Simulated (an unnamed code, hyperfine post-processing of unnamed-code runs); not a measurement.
# Li3MnP2HO8: paramagnetic NMR shifts, part 2 of 2

Aim: the shifts that the unpaired electrons of Mn give to the NMR lines of 7Li, 31P and 1H in Li3MnP2HO8 at 298 K.

DFT, r2SCAN, plane-wave PAW, default files, collinear spin, scalar-relativistic.

So far, absolute magnetization (μB): step 2 (saturated spin state) 10.0.

**3. Reversing single moments**

Above the ordering point the moments are not free: their couplings set the Weiss constant, which scales every shift. Reversing one ion measures these couplings, and shows at once how much of each shift that ion sends.

Input file input.yaml:

```yaml
crystal:
  lattice:
    - [4.959883, 0.0, 0.0]
    - [0.0, 8.423452, 0.0]
    - [-1.840577, 0.0, 7.549177]
  atoms:
    - { symbol: Mn, position: [0.2378073249, 1.0021399447, 0.7404264185], spin: -4.2 }
    - { symbol: Mn, position: [0.7621926751, 0.5021399447, 0.2595735815], spin: 4.2 }
    - { symbol: P, position: [0.3773246094, 0.3627211984, 0.5383168027] }
    - { symbol: P, position: [0.6226753906, 0.8627211984, 0.4616831973] }
    - { symbol: P, position: [0.8754016746, 0.1344819884, 0.0306960415] }
    - { symbol: P, position: [0.1245983254, 0.6344819884, 0.9693039585] }
    - { symbol: O, position: [0.3683578185, 0.5376653197, 0.0792010336] }
    - { symbol: O, position: [0.2150856364, 0.2130515564, 0.5634582736] }
    - { symbol: O, position: [0.3678559839, 0.8362031747, 0.5370089368] }
    - { symbol: O, position: [0.4928261625, 0.4213929265, 0.739217125] }
    - { symbol: O, position: [0.6316421815, 0.0376653197, 0.9207989664] }
    - { symbol: O, position: [0.7637155682, 0.2825201865, 0.1098809138] }
    - { symbol: O, position: [0.5071738375, 0.9213929265, 0.260782875] }
    - { symbol: O, position: [0.6321440161, 0.3362031747, 0.4629910632] }
    - { symbol: O, position: [0.9280222525, 0.6819633239, 0.0894586215] }
    - { symbol: O, position: [0.0304491326, 0.0348269638, 0.1917272173] }
    - { symbol: O, position: [0.7849143636, 0.7130515564, 0.4365417264] }
    - { symbol: O, position: [0.821656787, 0.9884944156, 0.558634545] }
    - { symbol: O, position: [0.9695508674, 0.5348269638, 0.8082727827] }
    - { symbol: O, position: [0.0719777475, 0.1819633239, 0.9105413785] }
    - { symbol: O, position: [0.2362844318, 0.7825201865, 0.8901190862] }
    - { symbol: O, position: [0.178343213, 0.4884944156, 0.441365455] }
    - { symbol: Li, position: [0.3932202073, 0.334037003, 0.9681067123] }
    - { symbol: Li, position: [0.6067797927, 0.834037003, 0.0318932877] }
    - { symbol: Li, position: [0.9348097423, 0.3135137624, 0.6977619692] }
    - { symbol: Li, position: [0.8714582332, 0.1534533787, 0.3824380638] }
    - { symbol: Li, position: [0.1285417668, 0.6534533787, 0.6175619362] }
    - { symbol: Li, position: [0.0651902577, 0.8135137624, 0.3022380308] }
    - { symbol: H, position: [0.326355341, 0.9870628573, 0.2302932295] }
    - { symbol: H, position: [0.673644659, 0.4870628573, 0.7697067705] }
magnetization:
  spin_polarized: true
kpoints:
  mp_grid: { grid: [5, 3, 3] }
scf:
  lower_state_search: "off"
  occupations: { method: fermi_dirac, width: 0.02 }
hamiltonian:
  xc: r2scan
output:
  efg:
    contact_densities: true
    quadrupole_moments_barn: { Mn: 0.33, O: -0.02558, Li: -0.0401, H: 0.00285783 }
  forces: false
```

On the command line:

```bash
$ dft run input.yaml --threads 4 --pin off --max-ram 16384MiB --backend cpu --events-out ev --progress --plain --runs-dir out
```

What it wrote:

```text
[a pick of lines, long numbers rounded; other set-up, energy and force rows are left out]
[...]
atom   1  Mn V_zz =    -2.639597   η = 0.9832   by run symmetry: allowed   C_q = -21.0623 MHz
[...]
atom   2  Mn V_zz =    -2.639596   η = 0.9832   by run symmetry: allowed   C_q = -21.0623 MHz
[...]
atom   3  P  V_zz =    +4.350672   η = 0.2475   by run symmetry: allowed
[...]
atom   4  P  V_zz =    +4.350673   η = 0.2475   by run symmetry: allowed
[...]
atom   5  P  V_zz =    +0.518551   η = 0.6955   by run symmetry: allowed
[...]
atom   6  P  V_zz =    +0.518551   η = 0.6955   by run symmetry: allowed
[...]
atom   7  O  V_zz =    +9.858200   η = 0.2770   by run symmetry: allowed   C_q = -6.0975 MHz
[...]
atom   8  O  V_zz =    +8.743173   η = 0.0435   by run symmetry: allowed   C_q = -5.4078 MHz
[...]
atom   9  O  V_zz =    +8.572125   η = 0.1508   by run symmetry: allowed   C_q = -5.3020 MHz
[...]
atom  20  O  V_zz =    +8.980861   η = 0.1830   by run symmetry: allowed   C_q = -5.5549 MHz
[...]
atom  21  O  V_zz =    +9.620758   η = 0.0493   by run symmetry: allowed   C_q = -5.9506 MHz
[...]
atom  22  O  V_zz =    +8.793363   η = 0.2687   by run symmetry: allowed   C_q = -5.4389 MHz
[...]
atom  23  Li V_zz =    +0.120036   η = 0.7051   by run symmetry: allowed   C_q = -0.1164 MHz
[...]
atom  24  Li V_zz =    +0.120036   η = 0.7051   by run symmetry: allowed   C_q = -0.1164 MHz
[...]
atom  25  Li V_zz =    +0.202458   η = 0.7882   by run symmetry: allowed   C_q = -0.1963 MHz
[...]
atom  26  Li V_zz =    +0.086420   η = 0.6998   by run symmetry: allowed   C_q = -0.0838 MHz
[...]
atom  27  Li V_zz =    +0.086420   η = 0.6998   by run symmetry: allowed   C_q = -0.0838 MHz
[...]
atom  28  Li V_zz =    +0.202458   η = 0.7882   by run symmetry: allowed   C_q = -0.1963 MHz
[...]
atom  29  H  V_zz =    +1.815714   η = 0.1542   by run symmetry: allowed   C_q = +0.1255 MHz
[...]
atom  30  H  V_zz =    +1.815714   η = 0.1542   by run symmetry: allowed   C_q = +0.1255 MHz
[...]
```

Wall time 5.1 min (4 threads of Arm Neoverse N1, shared host); peak memory 2.8 GiB.

The parallel state has -21232.2470 eV at zero smearing. Each flip reverses one ion with all its periodic images. It gives an energy and, by half the change of the contact field, the share of that set of ions in each shift at 298 K (ppm; atoms of one site can get unlike shares):

| atom reversed | energy (eV) | change (meV) | Li(1) | Li(2) | Li(3) | P(1) | P(2) | H | O(1) |
| --- | --- | --- | --- | --- | --- | --- | --- | --- | --- |
| Mn1 | -21232.2492 | -2.2 | 5.3 / 28 | -68 / 42 | -27 / 66 | 4470 / 7220 | 7070 / 9560 | -3.3 / 4.7 | 798 / 22800 |

In mean-field theory Θ = ΔE (S + 1) / (6 S k_B): Θ = -6 K. Couplings between an ion and its own images are missing, and in this cell images lie no farther than 1.2 times the shortest distance between magnetic ions, so couplings that may matter are lost and this Θ is not relied on. Θ = 0 is used for the shifts.

**4. Other levels of theory**

Spin transfer to the ligands hangs on how far the functional delocalises the open shell, so other levels show how much the fields depend on it.

Contact fields (T) with all moments parallel; times on 4 threads of Arm Neoverse N1, shared host. Each level takes the cutoff that its files ask for.

| level | moment (μB) | time | Li(1) | Li(2) | Li(3) | P(1) | P(2) | H |
| --- | --- | --- | --- | --- | --- | --- | --- | --- |
| r2SCAN | 10.00 | 4.7 min | 0.00627 | -0.00497 | 0.00740 | 2.22 | 3.16 | 2.7e-4 |
| r2SCAN +U Mn 2.5 eV | 10.00 | 3.7 min | 0.00270 | -0.00472 | 0.00578 | 1.94 | 2.76 | 4.7e-4 |
| PBEsol +U Mn 3 eV | 10.00 | 93 s | 0.0178 | 0.00527 | 0.0165 | 2.00 | 2.77 | 0.00176 |

**5. From fields to shifts**

The shift is δ = B · g μB (S + 1) / (3 k_B (T − Θ)) with g = 2; at 298 K and Θ = 0 K one tesla gives 5260 ppm. The anisotropy is a sum over point dipoles on the Mn ions, scaled alike; on atoms bound to Mn, spin in their own p shell adds an anisotropy that this leaves out.

| site | nucleus | δ_iso (ppm) | reduced anisotropy (ppm) | asymmetry |
| --- | --- | --- | --- | --- |
| Li(1) | 7Li | 33 | 2560 | 0.18 |
| Li(2) | 7Li | -26 | 1390 | 0.40 |
| Li(3) | 7Li | 39 | 2010 | 0.24 |
| P(1) | 31P | 11700 | -1230 | 0.85 |
| P(2) | 31P | 16600 | 1140 | 0.99 |
| H | 1H | 1.4 | 844 | 0.56 |
| O(1) | 17O | 23600 | 4660 | 0.17 |
| O(2) | 17O | 21700 | 4770 | 0.15 |
| O(3) | 17O | 18100 | 3990 | 0.24 |
| O(4) | 17O | 1040 | -631 | 0.13 |
| O(5) | 17O | 24700 | 4800 | 0.09 |
| O(6) | 17O | 18700 | 4070 | 0.21 |
| O(7) | 17O | 1090 | 630 | 0.78 |
| O(8) | 17O | 21200 | 4140 | 0.16 |

The reduced anisotropy is δ_zz − δ_iso, with zz the principal value farthest from δ_iso. The Weiss constant adds its own doubt: exchange couplings from semilocal functionals can miss even their sign, and a Θ lower by 100 K would lower every shift by 25 %.

7Li MAS at 9.4 T (155.6 MHz), 30 kHz, 298 K; contact and dipolar shift alone, no orbital or quadrupolar part; the isotropic lines and the strongest sidebands, 30 of 59 lines. Lines of the NMR spectrum (strongest = 100):

| position (ppm) | label | intensity |
| --- | --- | --- |
| -1317.0 | Li(1) -7 | 34 |
| -1124.2 | Li(1) -6 | 68 |
| -1118.2 | Li(3) -6 | 27 |
| -931.3 | Li(1) -5 | 78 |
| -925.4 | Li(3) -5 | 62 |
| -797.6 | Li(2) -4 | 49 |
| -738.4 | Li(1) -4 | 60 |
| -732.5 | Li(3) -4 | 92 |
| -604.7 | Li(2) -3 | 95 |
| -545.6 | Li(1) -3 | 43 |
| -539.7 | Li(3) -3 | 73 |
| -411.8 | Li(2) -2 | 100 |
| -346.8 | Li(3) -2 | 57 |
| -219.0 | Li(2) -1 | 76 |
| -159.9 | Li(1) -1 | 28 |
| -154.0 | Li(3) -1 | 29 |
| -26.1 | Li(2) centre | 48 |
| 33.0 | Li(1) centre | 32 |
| 38.9 | Li(3) centre | 36 |
| 166.7 | Li(2) +1 | 51 |
| 231.8 | Li(3) +1 | 36 |
| 359.6 | Li(2) +2 | 36 |
| 424.6 | Li(3) +2 | 28 |
| 552.4 | Li(2) +3 | 37 |
| 617.5 | Li(3) +3 | 32 |
| 745.3 | Li(2) +4 | 43 |
| 810.3 | Li(3) +4 | 28 |
| 938.2 | Li(2) +5 | 42 |
| 1388.9 | Li(3) +7 | 30 |
| 1581.8 | Li(3) +8 | 27 |

31P MAS at 9.4 T (162.2 MHz), 30 kHz, 298 K; contact and dipolar shift alone, no orbital or quadrupolar part; the isotropic lines and the strongest sidebands, 30 of 32 lines. Lines of the NMR spectrum (strongest = 100):

| position (ppm) | label | intensity |
| --- | --- | --- |
| 10395.7 | P(1) -7 | 8.6 |
| 10580.7 | P(1) -6 | 22 |
| 10765.7 | P(1) -5 | 42 |
| 10950.7 | P(1) -4 | 58 |
| 11135.7 | P(1) -3 | 51 |
| 11320.7 | P(1) -2 | 39 |
| 11505.7 | P(1) -1 | 74 |
| 11690.7 | P(1) centre | 92 |
| 11875.7 | P(1) +1 | 84 |
| 12060.7 | P(1) +2 | 63 |
| 12245.7 | P(1) +3 | 57 |
| 12430.7 | P(1) +4 | 63 |
| 12615.7 | P(1) +5 | 37 |
| 12800.7 | P(1) +6 | 16 |
| 12985.7 | P(1) +7 | 5.5 |
| 15338.9 | P(2) -7 | 5.0 |
| 15523.9 | P(2) -6 | 15 |
| 15708.9 | P(2) -5 | 35 |
| 15893.9 | P(2) -4 | 60 |
| 16078.9 | P(2) -3 | 60 |
| 16263.9 | P(2) -2 | 52 |
| 16448.9 | P(2) -1 | 81 |
| 16633.9 | P(2) centre | 100 |
| 16818.9 | P(2) +1 | 80 |
| 17003.9 | P(2) +2 | 49 |
| 17188.9 | P(2) +3 | 60 |
| 17373.9 | P(2) +4 | 60 |
| 17558.9 | P(2) +5 | 35 |
| 17743.9 | P(2) +6 | 16 |
| 17928.9 | P(2) +7 | 5.2 |

**6. Results**

| Quantity | Value |
| --- | --- |
| spin of Mn | 2.50 |
| Weiss constant, mean field (rough, not used) | -6 K |
| 7Li contact shift at 298 K, Θ = 0 K | 33, -26, 39 ppm |
| 31P contact shift at 298 K, Θ = 0 K | 11700, 16600 ppm |
| 1H contact shift at 298 K, Θ = 0 K | 1.4 ppm |
| 17O contact shift at 298 K, Θ = 0 K | 23600, 21700, 18100, 1040, 24700, 18700, 1090, 21200 ppm |

In words: At 298 K the Mn moments shift 7Li on Li(1) by 33 ppm, 7Li on Li(2) by -26 ppm, 7Li on Li(3) by 39 ppm, 31P on P(1) by 11700 ppm, 31P on P(2) by 16600 ppm and 1H on H by 1.4 ppm, scaled with a pure Curie law. No measured Weiss constant is at hand, and the one from single flips is too rough to scale with, so the shifts are given for a pure Curie law; each 30 K of Θ would move them by about 10 %. Over the levels shown that keep the moment, the field at Li(1) runs from 0.00270 T (r2SCAN +U Mn 2.5 eV) to 0.0178 T (PBEsol +U Mn 3 eV); among the sites in the table it changes sign at Li(2). On Li(2) the levels differ even in sign, so neither size nor sign of that shift is settled. 1 further run of this session (trial settings, or flips that did not finish) is not shown. The shift of Li(2) is negative: the spin density at the nucleus is opposite to the Mn moments, the mark of spin polarisation outweighing delocalisation. All this holds only well above the ordering temperature and the strongest exchange, neither of which is computed. The orbital (chemical) shift and the pseudocontact shift from g anisotropy are not included. For anions bound to the magnetic ion the point-dipole anisotropy lacks the spin in their own p orbitals, and their lines are broad and relax fast. The dipole sum is for a spherical crystallite; bulk susceptibility, which broadens real lines, and quadrupolar couplings are left out.

[Logs are printed without paths, hosts, clocks, repeated set-up lines and the standing remarks that a program may print on its own settings, such as how far it seeks lower states.]

[Hosts, paths, dates, database ids (printed as entryN), source tags and the programs' standing remarks are cut or masked in the printed files.]
